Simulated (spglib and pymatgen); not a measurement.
**Rh₂S₃ in R-3c**

```cif
data_Rh12S18
_chemical_formula_sum 'Rh12 S18'
_space_group_name_H-M_alt 'R-3c :H'
_space_group_IT_number 167
_space_group_name_Hall '-R 3 2"c'
_cell_length_a 5.98491
_cell_length_b 5.98491
_cell_length_c 15.78542
_cell_angle_alpha 90.000
_cell_angle_beta 90.000
_cell_angle_gamma 120.000
loop_
_atom_site_label
_atom_site_type_symbol
_atom_site_symmetry_multiplicity
_atom_site_Wyckoff_symbol
_atom_site_fract_x
_atom_site_fract_y
_atom_site_fract_z
_atom_site_occupancy
Rh1 Rh 12 c 0.00000 0.00000 0.14990 1
S1 S 18 e 0.29983 0.29983 0.25000 1
```

Task: How many optical modes are there at Γ, of which symmetry, and which show in IR and Raman spectra?

Result: Point group -3m, 10 atoms in the primitive cell, 30 modes. Γ = 2A1g + 3A2g + 5Eg + 2A1u + 3A2u + 5Eu. Acoustic: A2u + Eu. IR active: 2A2u + 4Eu. Raman active: 2A1g + 5Eg. Silent: 3A2g + 2A1u. (Labels as in phonopy's character tables, standard setting.)…

Structure: Materials Project mp-974381, relaxed with DFT. (spglib and pymatgen; tolerance 0.01 Å.)
